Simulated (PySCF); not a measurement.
Gas-phase reaction: 3 WF6 + 2 HF + WO2(OH)2 → 4 WF5OH

Method: PySCF energies (xtb for GFN2) plus ideal-gas RRHO corrections (1 bar). † marks an energy on the PBE0/def2-TZVP geometry and frequencies; other levels use their own. All species are closed-shell singlets. B3LYP is the form with VWN-RPA correlation. W: scalar-relativistic def2 core potential, no spin-orbit coupling. WF5OH: computed as isolated molecules; such fragments, hydroxides, amides, oligomers or adducts are transient or little studied in the gas. Warning, point group unlike the PBE0 one: WF5OH, WO2(OH)2 (GFN2-xTB).

| level | ΔH°(298 K), kJ |
|---|---|
| B3LYP/def2-TZVP† | -152 |
| GFN2-xTB | ? |
| HF/def2-TZVP† | ? |
| PBE/def2-TZVP† | -149 |
| PBE0/def2-QZVP† | ? |
| r2SCAN/def2-TZVP† | -192 |
| LDA/def2-TZVP† | -256 |
| ωB97X-V/def2-TZVP† | ? |

### Question
What belongs in the gaps?

### Answer

- GFN2-xTB, ΔH°(298 K), kJ: -852
- HF/def2-TZVP†, ΔH°(298 K), kJ: -168
- PBE0/def2-QZVP†, ΔH°(298 K), kJ: -148
- ωB97X-V/def2-TZVP†, ΔH°(298 K), kJ: -175
